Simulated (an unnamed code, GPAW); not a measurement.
**STM contrast on 1T-SnTe2 under 1T-VClI, AB**

Wanted: filled- and empty-state images of 1T-SnTe2 under 1T-VClI, AB, with its work function.

Program: GPAW 26.7.0 and the unnamed code. Level of theory: unnamed-code plane waves; layer without images along its normal, relaxation of atoms and in-plane cell, with D3(BJ) dispersion; PAW set soft_1, in the first sound run; inputs show where later runs differ. Results are calculated unless marked as measured.

### Step 1. Set-up

The cell holds 6 atoms: 2 Te, 1 Sn, 1 I, 1 V and 1 Cl. Cell: a = 3.784 Å, b = 3.784 Å, c = 25.358 Å, α = 90.0°, β = 90.0°, γ = 120.0°. Regions: layer 1: 1T-SnTe2, 3 atoms (2 Te and 1 Sn); layer 2: 1T-VClI, 3 atoms (1 I, 1 V and 1 Cl). Vacuum lies along c.

### Step 2. Relaxing the atoms

Forces are removed first; all later runs use this geometry.

File input.yaml:

```yaml
crystal:
  lattice:
    - [3.78355925, 0.0, 0.0]
    - [-1.891779625, 3.2766584272, 0.0]
    - [0.0, 0.0, 25.3579135321]
  atoms:
    - { symbol: Te, position: [0.6666666667, 0.3333333333, 0.3154833693] }
    - { symbol: Sn, position: [0.0, 0.0, 0.3746827609] }
    - { symbol: Te, position: [0.3333333333, 0.6666666667, 0.4338821523] }
    - { symbol: I, position: [0.0, 0.0, 0.5640190422] }
    - { symbol: V, position: [0.3333333333, 0.6666666667, 0.6370583501], spin: 1.0 }
    - { symbol: Cl, position: [0.6666666667, 0.3333333333, 0.6845166307] }
  periodic: [true, true, false]
magnetization:
  spin_polarized: true
kpoints:
  mp_grid: { grid: [9, 9, 1] }
hamiltonian:
  xc: pbe
  dispersion: d3bj
  pseudopotentials: { kind: paw, paw: { folder: soft_1 } }
scf:
  occupations: { method: fermi_dirac, width: 0.05 }
relax:
  f_tol: 0.01
  max_steps: 90
  cell: {}
```

On the command line:

```
> dft run input.yaml --threads 4 --pin off --max-ram 8192MiB --backend cpu --events-out ev --progress --plain --runs-dir out
```

Numbers of over 12 decimals in the logs are rounded to 6 here.

What it wrote:

```text
Warning: crystal.periodic: the lattice vector that does not repeat stood 0.000° off the slab's normal, 25.358 Å along it as the deck builds it. The run solves the slab on a vector along the normal, 42.516 Å long, with every atom where it was (on the deck's vector they left 16.00 Å outside them, and the widest stretch free of ions among them is 3.30 Å). A fractional position that the run reports is one of the run's ce [...]
crystal.periodic: the lattice vector that does not repeat stood 0.000° off the slab's normal, 25.358 Å along it as the deck builds it. The run solves the slab on a vector along the normal, 42.516 Å long, with every atom where it was (on the deck's vector they left 16.00 Å outside them, and the widest stretch free of ions among them is 3.30 Å). A fractional position that the run reports is one of the run's cell, which [...]
Engine: dft, x86_64-unknown-linux-gnu
Pseudopotentials: kind: paw
Pseudopotential: Te, paw, valence charge 16, recommended cutoff 420 eV (normal), soft_1/Te.paw
Pseudopotential: Sn, paw, valence charge 14, recommended cutoff 420 eV (normal), soft_1/Sn.paw
Pseudopotential: I, paw, valence charge 17, recommended cutoff 420 eV (normal), soft_1/I.paw
Pseudopotential: V, paw, valence charge 13, recommended cutoff 420 eV (normal), soft_1/V.paw
Pseudopotential: Cl, paw, valence charge 7, recommended cutoff 420 eV (normal), soft_1/Cl.paw
Functional definition: PBE
  parameter kappa = 0.804
  parameter beta = 0.066725
  exchange = pbe_x(kappa = kappa, mu = beta*pi^2/3)
  correlation = pbe_c(beta = beta)
Crystal: 6 atoms, lattice volume = 527.087 Å³
Basis set: ecut = 420 eV, 10331 PW (Γ), exchange–correlation on 54×54×576 points (8 copies of the dense FFT grid, shifted against one another)
Bands: 51, of which v1, the nominal top of the filled ones, is band 42 counted from 1 (41 counted from 0)
Symmetry: 6 space group operations
Space group: P3m1 (ITA 156), of the structure as read, at distance tolerance 8.1e-5 Å
Magnetic group: BNS 156.49 (UNI 1279), of the structure as read, at distance tolerance 8.1e-5 Å
k-points: 12 of 81 (time reversal used)
Non-local potential: Te, projectors of the file, l = 0: 2, l = 1: 2, l = 2: 2, l = 3: 1
Non-local potential: Sn, projectors of the file, l = 0: 2, l = 1: 2, l = 2: 2, l = 3: 1
Non-local potential: I, projectors of the file, l = 0: 2, l = 1: 2, l = 2: 2, l = 3: 1
Non-local potential: V, projectors of the file, l = 0: 3, l = 1: 2, l = 2: 3, l = 3: 1
Non-local potential: Cl, projectors of the file, l = 0: 2, l = 1: 2, l = 2: 1
PAW form: soft (Blöchl's): semilocal exchange-correlation on the pseudo side does not see the compensation charge
PAW one-centre angular grid: Te, 590 points (default); XC on 64 Gauss nodes
PAW one-centre angular grid: Sn, 590 points (default); XC on 64 Gauss nodes
PAW one-centre angular grid: I, 590 points (default); XC on 64 Gauss nodes
PAW one-centre angular grid: V, 590 points (default); XC on 64 Gauss nodes
PAW one-centre angular grid: Cl, 110 points (default); XC on 64 Gauss nodes
Initial density: superposition of atomic densities (neutral atoms: chi_scale 0, normalization atom)
Starting moments: Σ|m| = 1 μB on 1 of 6 sites
Initial wavefunctions: pseudopotential atomic-orbital guess
Functional: x = pbe(κ = 0.804, μ = 0.219515), c = pbe(β = 0.066725)
SCF iter   1: F=—  HF=-31490.480445 eV  |F-HF|=—  |Δ(HF+E_count)|=         —  Δρ=9.58e-3 (↑9.58e-3 ↓7.19e-3)  dr2=2.95e0  dr2_m=9.64e-2  M=1.298 μB ∫|m|=1.311 μB  β_m=0.30  ethr=3.10e-3  ⟨swp⟩=20.9  Hψ=9066  notcnv=0  defer=12
Mixer restart at iter 1: flushing history
preconditioner: auto → LDOS  [metal: Δε(μ)=0.033 eV  Ē_g=8.236 eV  σ=0.050 eV  W_gap=0.16  n_scr=68 (ndim 8)  ℏωp=9.3 eV  f_vac=0.693  D(μ)=8.23/eV (n_scr^D=22)]
spin=Collinear: LDOS preconditioning applied to the charge; magnetization (m = ρ↑ − ρ↓) channel mixes plain (no charge-response kernel on spin).
SCF iter   2: F=—  HF=-31490.506615 eV  |F-HF|=—  |Δ(HF+E_count)|=   2.62e-2  Δρ=7.97e-3 (↑7.97e-3 ↓5.93e-3)  dr2=1.08e0  dr2_m=1.14e-1  M=1.470 μB ∫|m|=1.480 μB  β_m=0.65  ethr=3.10e-3  ⟨swp⟩=2.1  Hψ=1640  notcnv=0  defer=26
SCF iter   3: F=—  HF=-31490.865661 eV  |F-HF|=—  |Δ(HF+E_count)|=   3.59e-1  Δρ=7.69e-3 (↑7.41e-3 ↓7.69e-3)  dr2=8.96e-2  dr2_m=2.72e-1  M=2.347 μB ∫|m|=2.357 μB  β_m=0.82  ethr=1.30e-3  ⟨swp⟩=4.8  Hψ=2484  notcnv=0  defer=28
SCF iter   4: F=—  HF=-31491.734588 eV  |F-HF|=—  |Δ(HF+E_count)|=         —  Δρ=1.23e-2 (↑1.23e-2 ↓1.01e-2)  dr2=2.15e-1  dr2_m=5.97e-1  M=2.997 μB ∫|m|=3.060 μB  β_m=1.00  ethr=1.08e-4  ⟨swp⟩=3.8  Hψ=2870  notcnv=0  defer=36  κ⁻¹=7.4e-3(r=2)
SCF iter   5: F=—  HF=-31491.657515 eV  |F-HF|=—  |Δ(HF+E_count)|=   7.71e-2  Δρ=3.38e-3 (↑2.30e-3 ↓3.38e-3)  dr2=1.31e0  dr2_m=4.69e-3  M=2.832 μB ∫|m|=2.940 μB  β_m=0.82  ethr=6.02e-5  ⟨swp⟩=5.9  Hψ=3685  notcnv=0  defer=39
SCF iter   6: F=—  HF=-31491.669554 eV  |F-HF|=—  |Δ(HF+E_count)|=   1.20e-2  Δρ=8.85e-3 (↑8.10e-3 ↓8.85e-3)  dr2=7.04e-1  dr2_m=3.34e-1  M=2.855 μB ∫|m|=2.990 μB  β_m=0.46  ethr=6.02e-5  ⟨swp⟩=4.9  Hψ=3545  notcnv=0  defer=73
SCF iter   7: F=—  HF=-31491.581999 eV  |F-HF|=—  |Δ(HF+E_count)|=   8.76e-2  Δρ=3.87e-3 (↑3.55e-3 ↓3.87e-3)  dr2=4.95e-2  dr2_m=6.57e-2  M=2.911 μB ∫|m|=3.050 μB  β_m=0.41  ethr=6.02e-5  ⟨swp⟩=4.2  Hψ=2962  notcnv=0  defer=72
SCF iter   8: F=—  HF=-31491.579486 eV  |F-HF|=—  |Δ(HF+E_count)|=   2.51e-3  Δρ=1.50e-3 (↑9.42e-4 ↓1.50e-3)  dr2=1.17e-1  dr2_m=5.26e-3  M=2.981 μB ∫|m|=3.136 μB  β_m=0.54  ethr=5.96e-5  ⟨swp⟩=4.2  Hψ=2771  notcnv=0  defer=75
SCF iter   9: F=—  HF=-31491.577795 eV  |F-HF|=—  |Δ(HF+E_count)|=   1.69e-3  Δρ=1.44e-3 (↑9.89e-4 ↓1.44e-3)  dr2=4.25e-2  dr2_m=6.74e-3  M=2.967 μB ∫|m|=3.126 μB  β_m=0.53  ethr=5.96e-5  ⟨swp⟩=1.9  Hψ=1535  notcnv=0  defer=75
SCF iter  10: F=—  HF=-31491.575682 eV  |F-HF|=—  |Δ(HF+E_count)|=   2.11e-3  Δρ=1.57e-4 (↑1.23e-4 ↓1.57e-4)  dr2=4.82e-3  dr2_m=1.75e-5  M=2.935 μB ∫|m|=3.093 μB  β_m=0.63  ethr=5.12e-5  ⟨swp⟩=2.2  Hψ=1629  notcnv=0  defer=74
SCF iter  11: F=—  HF=-31491.575599 eV  |F-HF|=—  |Δ(HF+E_count)|=   8.22e-5  Δρ=4.96e-5 (↑4.59e-5 ↓4.96e-5)  dr2=2.53e-4  dr2_m=4.38e-6  M=2.946 μB ∫|m|=3.105 μB  β_m=0.61  ethr=5.81e-6  ⟨swp⟩=2.2  Hψ=1821  notcnv=0  defer=73
SCF iter  12: F=—  HF=-31491.575603 eV  |F-HF|=—  |Δ(HF+E_count)|=   3.42e-6  Δρ=3.24e-5 (↑2.61e-5 ↓3.24e-5)  dr2=3.46e-5  dr2_m=2.90e-6  M=2.945 μB ∫|m|=3.105 μB  β_m=0.66  ethr=3.05e-7  ⟨swp⟩=2.7  Hψ=1871  notcnv=0  defer=73
[...]
SCF iter   6: F=—  HF=-31493.590357 eV  |F-HF|=—  |Δ(HF+E_count)|=   3.66e-6  Δρ=1.13e-6 (↑1.13e-6 ↓7.79e-7)  dr2=7.71e-8  dr2_m=1.29e-9  M=2.973 μB ∫|m|=3.175 μB  β_m=0.43  ethr=1.45e-10  ⟨swp⟩=3.1  Hψ=2094  notcnv=0
SCF iter   7: F=—  HF=-31493.590357 eV  |F-HF|=—  |Δ(HF+E_count)|=   2.51e-7  Δρ=5.49e-7 (↑5.49e-7 ↓3.75e-7)  dr2=1.75e-8  dr2_m=2.21e-10  M=2.973 μB ∫|m|=3.175 μB  β_m=0.44  ethr=9.29e-11  ⟨swp⟩=2.2  Hψ=1506  notcnv=0
SCF iter   8: F=—  HF=-31493.590357 eV  |F-HF|=—  |Δ(HF+E_count)|=   7.80e-8  Δρ=2.55e-7 (↑2.55e-7 ↓1.89e-7)  dr2=1.74e-9  dr2_m=4.37e-11  M=2.973 μB ∫|m|=3.175 μB  β_m=0.57  ethr=2.11e-11  ⟨swp⟩=3.0  Hψ=1873  notcnv=0
SCF iter   9: F=—  HF=-31493.590357 eV  |F-HF|=—  |Δ(HF+E_count)|=   2.18e-7  Δρ=8.05e-8 (↑8.05e-8 ↓4.99e-8)  dr2=8.55e-11  dr2_m=9.95e-12  M=2.973 μB ∫|m|=3.175 μB  β_m=0.65  ethr=2.10e-12  ⟨swp⟩=3.1  Hψ=2181  notcnv=0
SCF iter  10: F=—  HF=-31493.590501 eV  |F-HF|=—  |Δ(HF+E_count)|=   1.44e-4  Δρ=4.92e-7 (↑3.01e-7 ↓4.92e-7)  dr2=1.46e-8  dr2_m=2.60e-10  M=2.973 μB ∫|m|=3.175 μB  β_m=0.65  ethr=1.00e-12  ⟨swp⟩=5.1  Hψ=3271  notcnv=0  defer=1
SCF iter  11: F=—  HF=-31493.590501 eV  |F-HF|=—  |Δ(HF+E_count)|=   8.21e-9  Δρ=4.99e-7 (↑3.03e-7 ↓4.99e-7)  dr2=1.37e-8  dr2_m=2.59e-10  M=2.973 μB ∫|m|=3.175 μB  β_m=0.59  ethr=1.00e-12  ⟨swp⟩=1.6  Hψ=1353  notcnv=0  defer=1
SCF iter  12: F=—  HF=-31493.590501 eV  |F-HF|=—  |Δ(HF+E_count)|=   6.32e-9  Δρ=4.96e-7 (↑3.06e-7 ↓4.96e-7)  dr2=1.49e-8  dr2_m=2.66e-10  M=2.973 μB ∫|m|=3.175 μB  β_m=0.49  ethr=1.00e-12  ⟨swp⟩=1.8  Hψ=1403  notcnv=0  defer=1
SCF iter  13: F=—  HF=-31493.590501 eV  |F-HF|=—  |Δ(HF+E_count)|=   4.51e-8  Δρ=4.98e-7 (↑3.44e-7 ↓4.98e-7)  dr2=1.43e-8  dr2_m=2.74e-10  M=2.973 μB ∫|m|=3.175 μB  β_m=0.33  ethr=1.00e-12  ⟨swp⟩=2.6  Hψ=1773  notcnv=0  defer=1
SCF iter  14: F=—  HF=-31493.590501 eV  |F-HF|=—  |Δ(HF+E_count)|=   1.78e-8  Δρ=4.89e-7 (↑3.39e-7 ↓4.89e-7)  dr2=1.37e-8  dr2_m=2.65e-10  M=2.973 μB ∫|m|=3.175 μB  β_m=0.26  ethr=1.00e-12  ⟨swp⟩=1.6  Hψ=1289  notcnv=0  defer=1
SCF iter  15: F=—  HF=-31493.590501 eV  |F-HF|=—  |Δ(HF+E_count)|=   2.81e-8  Δρ=4.68e-7 (↑3.37e-7 ↓4.68e-7)  dr2=1.26e-8  dr2_m=2.54e-10  M=2.973 μB ∫|m|=3.175 μB  β_m=0.23  ethr=1.00e-12  ⟨swp⟩=2.0  Hψ=1534  notcnv=0  defer=1
SCF iter  16: F=—  HF=-31493.590501 eV  |F-HF|=—  |Δ(HF+E_count)|=   5.49e-8  Δρ=5.03e-7 (↑3.32e-7 ↓5.03e-7)  dr2=1.49e-8  dr2_m=2.78e-10  M=2.973 μB ∫|m|=3.175 μB  β_m=0.15  ethr=1.00e-12  ⟨swp⟩=2.4  Hψ=1617  notcnv=0  defer=1
SCF iter  17: F=—  HF=-31493.590501 eV  |F-HF|=—  |Δ(HF+E_count)|=   1.58e-8  Δρ=4.57e-7 (↑2.84e-7 ↓4.57e-7)  dr2=1.22e-8  dr2_m=2.20e-10  M=2.973 μB ∫|m|=3.175 μB  β_m=0.15  ethr=1.00e-12  ⟨swp⟩=3.8  Hψ=2464  notcnv=0  defer=1
SCF iter  18: F=—  HF=-31493.590501 eV  |F-HF|=—  |Δ(HF+E_count)|=   2.89e-8  Δρ=1.28e-7 (↑1.28e-7 ↓1.12e-7)  dr2=3.63e-10  dr2_m=1.53e-11  M=2.973 μB ∫|m|=3.175 μB  β_m=0.31  ethr=1.00e-12  ⟨swp⟩=3.7  Hψ=2623  notcnv=0  defer=1
SCF iter  19: F=—  HF=-31493.590501 eV  |F-HF|=—  |Δ(HF+E_count)|=   1.07e-8  Δρ=9.28e-8 (↑9.28e-8 ↓6.98e-8)  dr2=1.19e-10  dr2_m=1.03e-11  M=2.973 μB ∫|m|=3.175 μB  β_m=0.58  ethr=1.00e-12  ⟨swp⟩=3.0  Hψ=2033  notcnv=0  defer=1
SCF iter  20: F=—  HF=-31493.590501 eV  |F-HF|=—  |Δ(HF+E_count)|=   1.91e-8  Δρ=2.18e-8 (↑2.09e-8 ↓2.18e-8)  dr2=6.04e-11  dr2_m=2.04e-13  M=2.973 μB ∫|m|=3.175 μB  β_m=0.60  ethr=1.00e-12  ⟨swp⟩=2.0  Hψ=1554  notcnv=0  defer=1
SCF iter  21: F=—  HF=-31493.590501 eV  |F-HF|=—  |Δ(HF+E_count)|=  8.26e-10  Δρ=3.12e-8 (↑3.12e-8 ↓2.16e-8)  dr2=4.24e-10  dr2_m=8.24e-13  M=2.973 μB ∫|m|=3.175 μB  β_m=0.41  ethr=1.00e-12  ⟨swp⟩=1.7  Hψ=1404  notcnv=0  defer=1  recentre
SCF iter  22: F=—  HF=-31493.590501 eV  |F-HF|=—  |Δ(HF+E_count)|=   1.58e-9  Δρ=1.73e-8 (↑1.73e-8 ↓1.14e-8)  dr2=1.45e-11  dr2_m=5.94e-13  M=2.973 μB ∫|m|=3.175 μB  β_m=0.41  ethr=1.00e-12  ⟨swp⟩=1.8  Hψ=1480  notcnv=0  defer=1
SCF iter  23: F=—  HF=-31493.590501 eV  |F-HF|=—  |Δ(HF+E_count)|=   2.63e-9  Δρ=1.71e-8 (↑1.71e-8 ↓7.15e-9)  dr2=2.82e-11  dr2_m=2.08e-13  M=2.973 μB ∫|m|=3.175 μB  β_m=0.45  ethr=1.00e-12  ⟨swp⟩=1.6  Hψ=1402  notcnv=0  defer=1
SCF iter  24: F=-31493.590501 eV  HF=-31493.590501 eV  |F-HF|=1.78e-10  |Δ(HF+E_count)|=  3.20e-10  Δρ=6.65e-9 (↑6.65e-9 ↓3.04e-9)  dr2=4.15e-12  dr2_m=2.60e-14  M=2.973 μB ∫|m|=3.175 μB  ethr=1.00e-12  ⟨swp⟩=6.2  Hψ=5471  notcnv=0
SCF 8 converged in 24 iterations: F = -31493.590501 eV  dr2 = 4.15e-12
relax step   8: F+E_penalty+E_count = -31493.59050140 eV  Δ(F+E_penalty+E_count) = -3.049e-3 eV  max|allowed force component| = 3.129e-3 eV/Å  Δτ_max = 0.0000 Å  P = +0.005 N/m  Ω = 580.815 Å³  fix = [c, alpha, beta]  reactions: c +0.000 N/m  stress off target by 4.52e-3 N/m on what of the cell is left free  SCF on the basis re-selected at this cell (its energy is not comparable with the rows above)  (24 SCF iters)
basis re-selected at this cell: Δ(F+E_penalty+E_count) = -3.049e-3 eV, ΔP = +0.004 N/m vs the last step (what re-selecting the basis moved, of the pressure what is left beyond the Pulay correction that the steps carried, after the strain that the cell walked since its last selection, with what the two solves' SCF thresholds leave and, on support functions, any second-order correction that the steps lacked; it is no m [...]
SCF converged after 24 iterations
Magnetization: 2.9725 μB (42.9863 up, 40.0137 down)
Absolute magnetization: 3.1754 μB (∫|ρ↑−ρ↓|, with the PAW one-centre terms)
Spin contamination: 0.0637 ħ² per cell (⟨S²⟩ above its minimum at these occupations)
Per-site moments (μB) at R_I (Å): [(-0.000274343, 1.208553), (0.000407276, 1.208553), (-0.00129732, 1.208873), (-0.043583, 1.155105), (2.506313, 1.066608), (-0.00228339, 1.066608)]
Free energy (F): -31493.590501 eV
Harris-Foulkes:  -31493.590501 eV  (|F-HF|=1.78e-10)
Internal energy: -31493.571467 eV  (E = F + TS)
E sigma→0 (E₀):  -31493.580984 eV
Entropy (-TS):   -0.019035 eV (-3.172 meV/atom)
Fermi energy:    -4.795376 eV
--- Per-component energies (eV) ---
  E_band       = -2345.686616
  E_kinetic    = 1120.355789
  E_local      = -312105.853637  (includes V_loc(G=0)·N_el)
  E_nonlocal   = 510.957383
  E_hartree    = 155224.984949
  E_xc         = -698.888222
  E_vxc        = -654.015495  (∫ρ·V_xc dr)
  E_paw        = -20285.686188  (= ΣΔE_a)
  E_vpaw       = -1667.099791  (= ΣTr[D̂ρ^β])
  E_aug_tail   = -0.000826  (compensation charges beyond the density's cutoff)
  E_ewald      = 144742.433471
  E_disp       = -1.874186  (pairwise vdW)
  E_smearing   = -0.019035  (= −TS)
  E_closure    = 0.000000  (closes the sum)
  Σ components = -31493.590501   (vs F -31493.590501, Δ=0.00e0)
--- Forces (eV/Å), atoms counted from 1 ---
  atom   1  Te     0.00000000    -0.00000000     0.00275600
  atom   2  Sn    -0.00000000    -0.00000000    -0.00004550
  atom   3  Te     0.00000000     0.00000000     0.00080224
  atom   4  I      0.00000000     0.00000000     0.00016889
  atom   5  V      0.00000000     0.00000000    -0.00055232
  atom   6  Cl     0.00000000    -0.00000000    -0.00312920
  max |Σ_I F_I| component: 1.08e-7 eV/Å
--- 2D stress c σ (N/m, compression-positive) ---
        0.004523       0.000000      -0.000000
        0.000000       0.004523      -0.000000
       -0.000000      -0.000000       0.000000
  P = ½ c Tr σ = 0.0045 N/m
--- Relaxed structure (7 steps of the walk, 7 accepted, 1 SCFs on fresh bases) ---
  F+E_penalty+E_count = -31493.59050140 eV   max|allowed force component| = 3.129e-3 eV/Å   (the final SCF, on the basis selected at the relaxed cell)
  cell:  # Å, volume = 580.8151 Å³
    - [3.971717, 0, 0]
    - [-1.985859, 3.439608, 0]
    - [0, 0, 42.515827]
  atoms:
    - { symbol: Te, position: [0.666667, 0.333333, 0.177593] }
    - { symbol: Sn, position: [-2.4842633837382707e-18, 0, 0.220487] }
    - { symbol: Te, position: [0.333333, 0.666667, 0.263410] }
    - { symbol: I, position: [5.725472114217997e-18, 0, 0.343285] }
    - { symbol: V, position: [0.333333, 0.666667, 0.381088] }
    - { symbol: Cl, position: [0.666667, 0.333333, 0.409193] }
```

Wall time 2.1 min (4 threads of Intel Xeon Platinum 8488C (Sapphire Rapids), shared host); peak memory 1.4 GiB.

Step by step:

```
step  energy less that of the first step (eV)  largest force component (eV/Å)  volume (Å³)
   1                                   0.0000                          4.9256       527.09
   2                                  -1.4616                          1.9069       535.39
   3                                  -1.9178                          0.6521       558.48
   4                                  -2.0004                          0.2144       577.26
   5                                  -2.0104                          0.1252       581.79
   6                                  -2.0116                          0.0293       581.13
   7                                  -2.0118                          0.0026       580.82
  8*                                  -2.0149                          0.0031       580.82
```

Relaxation steps marked * repeat the geometry before them on a plane-wave basis chosen anew for their cell, so energy and pressure can jump there.

Forces are held to the 6 operations that the run works with; a distortion that breaks them can't arise in this run.

```
cell as run  before  after  change
      a (Å)   3.784  3.972  +5.0 %
      b (Å)   3.784  3.972  +5.0 %
```

The atoms that moved most (Å, along periodic axes as changes of fractional coordinates times the final cell, across vacuum about the mean position):

```
atom     dx     dy      dz  length
 Te1  0.000  0.000  -0.449   0.449
  I4  0.000  0.000   0.293   0.293
 Te3  0.000  0.000   0.197   0.197
 Sn2  0.000  0.000  -0.127   0.127
  V5  0.000  0.000   0.048   0.048
 Cl6  0.000  0.000   0.039   0.039
```

Final coordinates:

```xyz
6
Lattice="3.9717 0.0000 0.0000 -1.9859 3.4396 0.0000 0.0000 0.0000 42.5158" Properties=species:S:1:pos:R:3
Te    1.9859    1.1465    7.5505
Sn    0.0000    0.0000    9.3742
Te    0.0000    2.2931   11.1991
I     0.0000    0.0000   14.5950
V     0.0000    2.2931   16.2023
Cl    1.9859    1.1465   17.3972
```

This step gave:

```yaml
free_energy: -31493.5905 eV
smearing_term_ts: 0.01903 eV
magnetization: 2.973 μB
absolute_magnetization: 3.175 μB
site_moments: -2.74e-4, 4.07e-4, -0.001297, -0.04358, 2.506, -0.002283 μB
symmetry_operations: 6
```

Site moment by atom:

```
atom  site moment (μB)
 Te1              0.00
 Sn2              0.00
 Te3              0.00
  I4             -0.04
  V5              2.51
 Cl6              0.00
```

The relaxation lowered the energy of the cell by 2.01 eV.

(Part 1 of 3 ends here.)

[Logs are printed without paths, hosts, clocks, repeated set-up lines and the standing remarks that a program may print on its own settings, such as how far it seeks lower states.]

[Hosts, paths, dates, database ids (printed as entryN), source tags and the programs' standing remarks are cut or masked in the printed files.]
